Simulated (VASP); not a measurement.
# CdSe (Cadmoselite): X-ray absorption with a core hole, part 3 of 3

Wanted: the near-edge structure of CdSe (Cadmoselite). The cell has space group P6_3mc. The start is a cell from a database of measured crystal structures.

VASP 6.6.1, plane waves and PAW; the level of theory is named at each step.

So far. Step 3 (L2,3 edge, Wyckoff site Se b, full hole, excited …): The smoothed xx curve reaches a tenth of its top at about 1416 eV.

The database entry behind the starting cell differs from later determinations by our own check (inner coordinate of an old entry), so it need not match the best structure at ambient conditions.

## (4) L2,3 edge, Wyckoff site Se b, full hole

This step: supercell core-hole method, LDA, full hole; plane waves and PAW (Se, Cd, Se) (VASP 6.6.1).

One core electron is taken from the first atom, which POSCAR lists as a species of its own, and NELECT stays that of the neutral valence shell, so the cell is charged against a background. NBANDS covers the range above the edge. The first density still holds the charge taken from the core, which is what the BRMIX lines of the log report.

Input file INCAR:

```
SYSTEM = CdSe
PREC = Accurate
ENCUT = 400
EDIFF = 1E-06
NELM = 100
ISMEAR = 0
SIGMA = 0.05
LREAL = Auto
ALGO = Normal
GGA = CA
LWAVE = .FALSE.
LCHARG = .FALSE.
ICORELEVEL = 2
CLNT = 1
CLN = 2
CLL = 1
CLZ = 1
CH_LSPEC = .TRUE.
CH_NEDOS = 1500
CH_SIGMA = 0.5
NBANDS = 656
NELECT = 288
```

Input file POSCAR:

```
CdSe
1.0
    8.6000000000      0.0000000000      0.0000000000
   -4.3000000000      7.4478184726      0.0000000000
    0.0000000000      0.0000000000     14.0400000000
Se Cd Se
1 16 15
Direct
    0.3333333333      0.1666666666      0.4425000000
    0.3333333333      0.1666666666      0.2500000000
    0.3333333333      0.1666666666      0.7500000000
    0.3333333333      0.6666666666      0.2500000000
    0.3333333333      0.6666666666      0.7500000000
    0.8333333333      0.1666666666      0.2500000000
    0.8333333333      0.1666666666      0.7500000000
    0.8333333333      0.6666666666      0.2500000000
    0.8333333333      0.6666666666      0.7500000000
    0.1666666666      0.3333333334      0.0000000000
    0.1666666666      0.3333333334      0.5000000000
    0.1666666666      0.8333333333      0.0000000000
    0.1666666666      0.8333333333      0.5000000000
    0.6666666666      0.3333333334      0.0000000000
    0.6666666666      0.3333333334      0.5000000000
    0.6666666666      0.8333333333      0.0000000000
    0.6666666666      0.8333333333      0.5000000000
    0.3333333333      0.1666666666      0.9425000000
    0.3333333333      0.6666666666      0.4425000000
    0.3333333333      0.6666666666      0.9425000000
    0.8333333333      0.1666666666      0.4425000000
    0.8333333333      0.1666666666      0.9425000000
    0.8333333333      0.6666666666      0.4425000000
    0.8333333333      0.6666666666      0.9425000000
    0.1666666666      0.3333333334      0.1925000000
    0.1666666666      0.3333333334      0.6925000000
    0.1666666666      0.8333333333      0.1925000000
    0.1666666666      0.8333333333      0.6925000000
    0.6666666666      0.3333333334      0.1925000000
    0.6666666666      0.3333333334      0.6925000000
    0.6666666666      0.8333333333      0.1925000000
    0.6666666666      0.8333333333      0.6925000000
```

Input file KPOINTS:

```
Automatic mesh
0
Gamma
3 3 2
0 0 0
```

The projector-augmented-wave data sets are Se, Cd and Se (PBE family, release 64).

Launch:

```sh
$ mpirun -np 8 vasp_std
```

What it wrote:

```text
[... set-up lines as in an earlier step ...]
 entering main loop
       N       E                     dE             d eps       ncg     rms          rms(c)
DAV:   1     0.241673248747E+04    0.24167E+04   -0.83593E+04  7880   0.324E+02
DAV:   2     0.897315903630E+02   -0.23270E+04   -0.19531E+04  8928   0.126E+02
DAV:   3    -0.937152648208E+02   -0.18345E+03   -0.17913E+03  9224   0.397E+01
DAV:   4    -0.952891134278E+02   -0.15738E+01   -0.15726E+01  8864   0.389E+00
DAV:   5    -0.952934748175E+02   -0.43614E-02   -0.43612E-02  9072   0.168E-01BRMIX: very serious problems
 the old and the new charge density differ
 old charge density:   289.00000 new  288.00000
    0.545E+01
DAV:   6    -0.846231200669E+02    0.10670E+02   -0.17909E+00  9960   0.523E+00    0.210E+01
DAV:   7    -0.838367133499E+02    0.78641E+00   -0.21293E+00  8720   0.115E+00    0.108E+01
DAV:   8    -0.838042825846E+02    0.32431E-01   -0.33359E-01  9176   0.782E-01    0.140E+00
DAV:   9    -0.837794181651E+02    0.24864E-01   -0.11190E-02  9112   0.279E-01    0.612E-01
DAV:  10    -0.837787295071E+02    0.68866E-03   -0.59682E-03  8912   0.683E-02    0.328E-01
DAV:  11    -0.837787596744E+02   -0.30167E-04   -0.98578E-05  9264   0.109E-02    0.101E-01
DAV:  12    -0.837787582964E+02    0.13781E-05   -0.18175E-05  9048   0.610E-03    0.247E-02
DAV:  13    -0.837787586531E+02   -0.35673E-06   -0.61766E-06  9224   0.272E-03
   1 F= -.83778759E+02 E0= -.83778748E+02  d E =-.212741E-04
 Starting Core_Hole_Spec
 Ending Core_Hole_Spec
```

Wall time 27 min (8 MPI ranks of AMD EPYC 7R43, shared host); peak memory 2.5 GiB; 3.6 h of CPU time.

OUTCAR, selected parts (step 4):

```text
NELECT = 288

 ion  position               nearest neighbor table
   1  0.333  0.167  0.443-  15 2.61  13 2.61  11 2.61   2 2.70
   2  0.333  0.167  0.250-  29 2.61  27 2.61  25 2.61   1 2.70
   3  0.333  0.167  0.750-  30 2.61  28 2.61  26 2.61  18 2.70
   4  0.333  0.667  0.250-  25 2.61  31 2.61  27 2.61  19 2.70
   5  0.333  0.667  0.750-  26 2.61  32 2.61  28 2.61  20 2.70
   6  0.833  0.167  0.250-  25 2.61  31 2.61  29 2.61  21 2.70
   7  0.833  0.167  0.750-  26 2.61  32 2.61  30 2.61  22 2.70
   8  0.833  0.667  0.250-  29 2.61  27 2.61  31 2.61  23 2.70
   9  0.833  0.667  0.750-  30 2.61  28 2.61  32 2.61  24 2.70
  10  0.167  0.333  0.000-  20 2.61  22 2.61  18 2.61  25 2.70
  11  0.167  0.333  0.500-  19 2.61  21 2.61   1 2.61  26 2.70
  12  0.167  0.833  0.000-  24 2.61  18 2.61  20 2.61  27 2.70
  13  0.167  0.833  0.500-  23 2.61   1 2.61  19 2.61  28 2.70
  14  0.667  0.333  0.000-  24 2.61  18 2.61  22 2.61  29 2.70
  15  0.667  0.333  0.500-  23 2.61   1 2.61  21 2.61  30 2.70
  16  0.667  0.833  0.000-  20 2.61  22 2.61  24 2.61  31 2.70
  17  0.667  0.833  0.500-  19 2.61  21 2.61  23 2.61  32 2.70
  18  0.333  0.167  0.943-  14 2.61  12 2.61  10 2.61   3 2.70
  19  0.333  0.667  0.443-  11 2.61  17 2.61  13 2.61   4 2.70
  20  0.333  0.667  0.943-  10 2.61  16 2.61  12 2.61   5 2.70
  21  0.833  0.167  0.443-  11 2.61  17 2.61  15 2.61   6 2.70
  22  0.833  0.167  0.943-  10 2.61  16 2.61  14 2.61   7 2.70
  23  0.833  0.667  0.443-  15 2.61  13 2.61  17 2.61   8 2.70
  24  0.833  0.667  0.943-  14 2.61  12 2.61  16 2.61   9 2.70
  25  0.167  0.333  0.193-   4 2.61   6 2.61   2 2.61  10 2.70
  26  0.167  0.333  0.693-   5 2.61   7 2.61   3 2.61  11 2.70
  27  0.167  0.833  0.193-   8 2.61   2 2.61   4 2.61  12 2.70
  28  0.167  0.833  0.693-   9 2.61   3 2.61   5 2.61  13 2.70
  29  0.667  0.333  0.193-   8 2.61   2 2.61   6 2.61  14 2.70
  30  0.667  0.333  0.693-   9 2.61   3 2.61   7 2.61  15 2.70
  31  0.667  0.833  0.193-   4 2.61   6 2.61   8 2.61  16 2.70
  32  0.667  0.833  0.693-   5 2.61   7 2.61   9 2.61  17 2.70

 Found      6 irreducible k-points:

 the core state eigenenergies are
   1-  1s -12662.7356  2s  -1701.8405  2p  -1518.9113  3s   -238.6458  3p   -177.8802
       3d    -76.2221
   2-  1s -26515.5019  2s  -3932.6460  2p  -3527.9053  3s   -729.4081  3p   -596.6976
       3d   -389.1602  4s   -101.3858  4p    -62.4172
   3-  1s -26515.0975  2s  -3932.2458  2p  -3527.5046  3s   -729.0072  3p   -596.2967
       3d   -388.7596  4s   -100.9827  4p    -62.0135
   4-  1s -26515.1291  2s  -3932.2777  2p  -3527.5365  3s   -729.0391  3p   -596.3286
       3d   -388.7915  4s   -101.0145  4p    -62.0453
   5-  1s -26515.0789  2s  -3932.2262  2p  -3527.4851  3s   -728.9874  3p   -596.2768
       3d   -388.7397  4s   -100.9624  4p    -61.9931
   6-  1s -26515.1291  2s  -3932.2777  2p  -3527.5365  3s   -729.0391  3p   -596.3286
       3d   -388.7915  4s   -101.0145  4p    -62.0453
   7-  1s -26515.0789  2s  -3932.2262  2p  -3527.4851  3s   -728.9874  3p   -596.2768
       3d   -388.7397  4s   -100.9624  4p    -61.9931
   8-  1s -26515.1291  2s  -3932.2777  2p  -3527.5365  3s   -729.0391  3p   -596.3286
       3d   -388.7915  4s   -101.0145  4p    -62.0453
   9-  1s -26515.0789  2s  -3932.2262  2p  -3527.4851  3s   -728.9874  3p   -596.2768
       3d   -388.7397  4s   -100.9624  4p    -61.9931
  10-  1s -26514.9948  2s  -3932.1424  2p  -3527.4013  3s   -728.9035  3p   -596.1929
       3d   -388.6559  4s   -100.8784  4p    -61.9091
  11-  1s -26515.7097  2s  -3932.8494  2p  -3528.1089  3s   -729.6135  3p   -596.9030
       3d   -389.3651  4s   -101.5943  4p    -62.6262
  12-  1s -26514.9948  2s  -3932.1424  2p  -3527.4013  3s   -728.9035  3p   -596.1929
       3d   -388.6559  4s   -100.8784  4p    -61.9091
  13-  1s -26515.7097  2s  -3932.8494  2p  -3528.1089  3s   -729.6135  3p   -596.9030
       3d   -389.3651  4s   -101.5943  4p    -62.6262
  14-  1s -26514.9948  2s  -3932.1424  2p  -3527.4013  3s   -728.9035  3p   -596.1929
       3d   -388.6559  4s   -100.8784  4p    -61.9091
  15-  1s -26515.7097  2s  -3932.8494  2p  -3528.1089  3s   -729.6135  3p   -596.9030
       3d   -389.3651  4s   -101.5943  4p    -62.6262
  16-  1s -26514.9596  2s  -3932.1071  2p  -3527.3660  3s   -728.8683  3p   -596.1578
       3d   -388.6207  4s   -100.8435  4p    -61.8742
  17-  1s -26515.2621  2s  -3932.4104  2p  -3527.6692  3s   -729.1720  3p   -596.4615
       3d   -388.9244  4s   -101.1478  4p    -62.1787
  18-  1s -12495.5958  2s  -1599.1263  2p  -1405.4716  3s   -205.8230  3p   -145.2953
       3d    -45.4867
  19-  1s -12496.0378  2s  -1599.5685  2p  -1405.9138  3s   -206.2654  3p   -145.7377
       3d    -45.9291
  20-  1s -12495.6098  2s  -1599.1397  2p  -1405.4851  3s   -205.8355  3p   -145.3077
[...]
32-  1s -12495.6780  2s  -1599.2090  2p  -1405.5542  3s   -205.9064  3p   -145.3787
       3d    -45.5702

 E-fermi :   0.8397

 k-point     1 :       0.0000    0.0000    0.0000
  band No.  band energies     occupation
    ...
    140       0.3281      2.00000
    141       0.3281      2.00000
    142       0.5747      2.00000
    143       0.7202      1.99927
    144       0.7202      1.99927
    145       0.9518      0.00152
    146       2.2411      0.00000
    147       2.7915      0.00000
    148       2.8456      0.00000
    149       3.1549      0.00000
    ...

 k-point     2 :       0.3333   -0.0000    0.0000
  band No.  band energies     occupation
    ...
    140      -0.0857      2.00000
    141       0.0394      2.00000
    142       0.0718      2.00000
    143       0.4157      2.00000
    144       0.4899      2.00000
    145       2.2328      0.00000
    146       3.0820      0.00000
    147       3.2658      0.00000
    148       3.5113      0.00000
    149       3.6920      0.00000
    ...

  Total      -11.5811696    -11.5811696    -22.0941744     -0.0000000      0.0000000      0.0000000
  in kB      -20.6332844    -20.6332844    -39.3635011     -0.0000000      0.0000000      0.0000000
  external PRESSURE =     -26.8766899 kB  Pullay stress =       0.0000000 kB

 POSITION                                       TOTAL-FORCE (eV/Angst)
 -----------------------------------------------------------------------------------
      2.15000      1.24130      6.21270         0.000000     -0.000000     -0.159588
      2.15000      1.24130      3.51000         0.000000     -0.000000     -0.799643
      2.15000      1.24130     10.53000         0.000000     -0.000000      0.424357
     -0.00000      4.96521      3.51000         0.048840      0.028198      0.123175
     -0.00000      4.96521     10.53000         0.080556      0.046509      0.333971
      6.45000      1.24130      3.51000         0.000000     -0.056395      0.123175
      6.45000      1.24130     10.53000         0.000000     -0.093018      0.333971
      4.30000      4.96521      3.51000        -0.048840      0.028198      0.123175
      4.30000      4.96521     10.53000        -0.080556      0.046509      0.333971
     -0.00000      2.48261      0.00000         0.020769     -0.011991      0.115102
     -0.00000      2.48261      7.02000        -0.768770      0.443850      0.743803
     -2.15000      6.20652      0.00000         0.000000      0.023982      0.115102
     -2.15000      6.20652      7.02000        -0.000000     -0.887699      0.743803
      4.30000      2.48261      0.00000        -0.020769     -0.011991      0.115102
      4.30000      2.48261      7.02000         0.768770      0.443850      0.743803
      2.15000      6.20652      0.00000         0.000000     -0.000000      0.203816
      2.15000      6.20652      7.02000         0.000000     -0.000000      0.457945
      2.15000      1.24130     13.23270         0.000000     -0.000000     -0.270651
     -0.00000      4.96521      6.21270         0.052950      0.030571     -0.326522
     -0.00000      4.96521     13.23270        -0.026787     -0.015466     -0.264288
      6.45000      1.24130      6.21270         0.000000     -0.061142     -0.326522
      6.45000      1.24130     13.23270         0.000000      0.030931     -0.264288
      4.30000      4.96521      6.21270        -0.052950      0.030571     -0.326522
      4.30000      4.96521     13.23270         0.026787     -0.015466     -0.264288
     -0.00000      2.48261      2.70270         0.075588     -0.043641      0.012842
     -0.00000      2.48261      9.72270         0.103130     -0.059542     -0.514271
     -2.15000      6.20652      2.70270         0.000000      0.087282      0.012842
     -2.15000      6.20652      9.72270         0.000000      0.119085     -0.514271
      4.30000      2.48261      2.70270        -0.075588     -0.043641      0.012842
      4.30000      2.48261      9.72270        -0.103130     -0.059542     -0.514271
      2.15000      6.20652      2.70270         0.000000     -0.000000     -0.181324
      2.15000      6.20652      9.72270         0.000000     -0.000000     -0.346346
 -----------------------------------------------------------------------------------
    total drift:                                0.000001     -0.000005      0.089731

  FREE ENERGIE OF THE ION-ELECTRON SYSTEM (eV)
  ---------------------------------------------------
  free  energy   TOTEN  =       -83.7787586531 eV

  energy  without entropy=      -83.7787373790  energy(sigma->0) =      -83.77874802

[... 8 parts as in an earlier step ...]

[... 4 further parts left out ...]
```

Numbers from this step:

- free energy (TOTEN): -83.7788 eV
- Fermi energy: 0.8397 eV

The imaginary dielectric function times 10^5 has structure finer than the step of the table below, so its rows give means over 2 eV, whole bins alone (the curve runs from 1411 to 1456 eV). Peaks (eV: height): xx 1425.3: 2.83, 1428.8: 2.21, 1434.5: 1.72, 1437.8: 1.89, 1440.3: 1.66, 1448.6: 1.40; zz 1425.6: 2.65, 1428.8: 2.17, 1434.7: 1.73, 1438.8: 1.70.

Smoothed further by a Gaussian, to a width of roughly 1 to 1.2 eV in all; heights scale with one over the cell volume; the energy axis is the program's own, and the fall at its high end is where NBANDS ends. Table of imaginary dielectric function times 10^5 by photon energy; means over each step:

```
photon energy (eV)       xx      zz
              1414  0.00426  0.0116
              1416    0.237   0.233
              1418    0.584   0.586
              1420    0.985   0.929
              1422    0.830   0.875
              1424     1.45    1.43
              1426     2.18    2.26
              1428     1.95    1.85
              1430     1.60    1.64
              1432     1.52    1.60
              1434     1.63    1.57
              1436     1.51    1.54
              1438     1.67    1.58
              1440     1.50    1.53
              1442     1.31    1.26
              1444     1.28    1.37
              1446     1.11    1.21
              1448     1.30    1.24
              1450    0.990   0.956
              1452   0.0266  0.0248
              1454        0       0
```

The smoothed xx curve reaches a tenth of its top at about 1416 eV.

## (5) Summary

This step: supercell core-hole method, LDA; plane waves and PAW (VASP 6.6.1).

This step runs nothing: it gathers the runs above.

Core-hole runs:

```
site                              hole  cost (core minutes)
Se b  full hole, excited electron kept                144.2
Se b                         full hole                219.5
```

## (6) Results

| Property | Result |
| --- | --- |
| L2,3 edge of Se b, full hole, excited electron kept | xx reaches a tenth of its top at 1416.3 eV on the program's axis; share within the next 5 eV of the next 20 eV: 13 % |
| L2,3 edge of Se b, full hole | xx reaches a tenth of its top at 1416.2 eV on the program's axis; share within the next 5 eV of the next 20 eV: 13 % |

In words: The Se L2,3 edge, for light polarised along x, reaches a tenth of its top at 1416.3 eV on the program's axis. That mark passes over any weaker pre-edge, and only dipole transitions enter. The electron from the core stays in the cell and fills some of the lowest empty states. Whether the program still counts those as final states wasn't checked, so features at and just under the onset are in doubt. In the charged run (full hole) weight just under or at the onset may be a state bound to the hole or the highest filled band counted as a final state; this wasn't checked, so onset and share of that run are in doubt. Share of the first 20 eV of absorption that lies within 5 eV of the onset: 13 % with full hole and 13 % with full hole, excited electron kept. One site of the element was run (Wyckoff letter b). With 32 atoms and a 3×3×2 mesh the peak shapes still carry the imprint of the mesh, and the holes are close enough to feel one another. The fall at the high end is where NBANDS ends. The method knows neither the spin-orbit splitting of the core shell nor multiplets, so the measured edge has more structure; for so heavy an atom the two spin-orbit partners are separate edges, far apart. The other core electrons stay frozen, so neither the program's energy axis nor the change of TOTEN is an excitation energy; spectra are aligned at the onset when set beside measurement. The atoms weren't relaxed and carry forces of up to 0.27 eV/Å at LDA in the cell without a hole, so the numbers belong to the given coordinates, and a relaxation would change them. Not tabulated here, as repeats of values shown or as unfit to read for their mesh, reference level or band range: gaps (L2,3 edge, supercell without a hole); core levels (L2,3 edge); pressures of a box with vacuum or a charge (L2,3 edge).

[Lines on the potential files, build, host, timing and source positions are cut from VASP's logs without a mark.]

[Logs are printed without paths, hosts, clocks, repeated set-up lines and the standing remarks that a program may print on its own settings, such as how far it seeks lower states.]

[Hosts, paths, dates, database ids (printed as entryN), source tags and the programs' standing remarks are cut or masked in the printed files.]
